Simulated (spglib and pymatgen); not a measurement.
An unreduced description of a crystal follows.

```
ErGaPt
1.0
    2.62961    -9.48392     2.71795
   -6.83061     8.56848    -1.84779
   -3.40505    -7.69726    -2.42183
Er Ga Pt
4 4 4
Direct
  0.23671   0.85979   0.53977
  0.13577   0.25885   0.14071
  0.18287   0.33287   0.56669
  0.08193   0.73193   0.16763
  0.48496   0.79558   0.10398
  0.83368   0.79614   0.60342
  0.18128   0.64374   0.75582
  0.13736   0.94798   0.95158
  0.36605   0.22584   0.17372
  0.95259   0.36588   0.53368
  0.25905   0.17234   0.72722
  0.05959   0.41938   0.98018
```

Q: Find the space group, the conventional cell and the occupied Wyckoff positions.

A: Orthorhombic, point group mmm, Pearson symbol oP12; the primitive cell holds 12 atoms. Sites, in one of the equivalent choices of origin:

Space group Pnma (No. 62); a = 6.8398 Å, b = 4.3868 Å, c = 7.5805 Å, α = β = γ = 90.00°

```csv
atom,site,symmetry,x,y,z
Er,4c,.m.,0.0135,0.7500,0.3005
Ga,4c,.m.,0.3259,0.2500,0.4238
Pt,4c,.m.,0.2232,0.2500,0.0968
```

Coordinates from mp-1102669 of the Materials Project (computed, not measured). Analysis: spglib and pymatgen, 0.01 Å.
